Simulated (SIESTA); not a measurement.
## How far to go with the k-point mesh: Li₂NiO₂ (P3m1, 5 atoms in the cell)

```xyz
5
Lattice="3.1055 0.0000 0.0000 -1.5527 2.6894 0.0000 0.0000 0.0000 5.0136" Properties=species:S:1:pos:R:3 pbc="T T T"
Li     0.0000     1.7929     4.3505
Li     1.5527     0.8965     0.7131
Ni     0.0000     0.0000     2.5068
O      1.5527     0.8965     3.6801
O      0.0000     1.7929     1.3335
```
Moments meant for the start (each program seeds them in its own way; μB, in the order of the atoms Li Li Ni O O): 0.0 0.0 2.0 0.0 0.0.

Method of the run: LDA PW92, numerical atomic orbitals DZP, PseudoDojo LDA standard norm-conserving potentials (rewritten from UPF to PSML) in SIESTA 5.4.2.

Base settings: XC.functional = LDA; XC.authors = PW92; potentials = PseudoDojo LDA standard; PAO.BasisSize = DZP; PAO.EnergyShift = 0.005 Ry; MeshCutoff = 400 Ry; kgrid.MonkhorstPack = 4 4 2; OccupationFunction = FD; ElectronicTemperature = 0.02 eV; Spin = polarized.

The second cell is the first with its lattice scaled by 0.98.

Only quantities that move along the ladder and can be compared are tabulated.

The starting cell comes from a database of computed structures (which also holds hypothetical and non-ambient phases and stackings), without a prior relaxation at this level. Its lattice was rescaled by up to half a per cent. One atom was moved a little off its site on purpose. With one magnetic atom in the cell only a parallel order is possible. Values carry the incompleteness of an atom-centred basis. In the base run, with a pressure of about -8 GPa the cell is away from its equilibrium volume at this level.

```tsv
kgrid.MonkhorstPack	free energy less the last step's (meV/atom)	energy of the compressed cell less the first (meV/atom)	pressure (GPa)	largest difference of a force vector from the last step's (eV/Å)	gap on the mesh (eV)
2 2 1	27.04	-15.54	-9.10	0.205	1.257
4 4 2	0.45	-13.72	-8.48	0.010	0.880
4 4 3	0.67	-13.70	-8.45	0.007	0.820
5 5 3	-0.07	-13.79	-8.50	0.002	0.932
6 6 4	0.11	-13.76	-8.48	0.001	0.824
8 8 4	0.00	-13.77	-8.49	0.000	0.840
10 10 5	0.00	-13.77	-8.49	0.000	0.818
12 12 6	0.00	-13.77	-8.49	0.000	0.804
14 14 8	0.00	-13.77	-8.49	0.000	0.795
17 17 10	0.00	-13.77	-8.49	0.000	0.797
```

Coarsest kgrid.MonkhorstPack that holds the energy of the compressed cell less the first within 1 meV/atom of the last step, with all finer ones: 4 4 2; the step before is off by 1.8 meV/atom.

Coarsest kgrid.MonkhorstPack that holds the forces within 0.005 eV/Å of the last step, with all finer ones: 5 5 3; the step before is off by 0.007 eV/Å.

The gap on the mesh jumps up and down from mesh to mesh; it is no smooth measure of convergence.
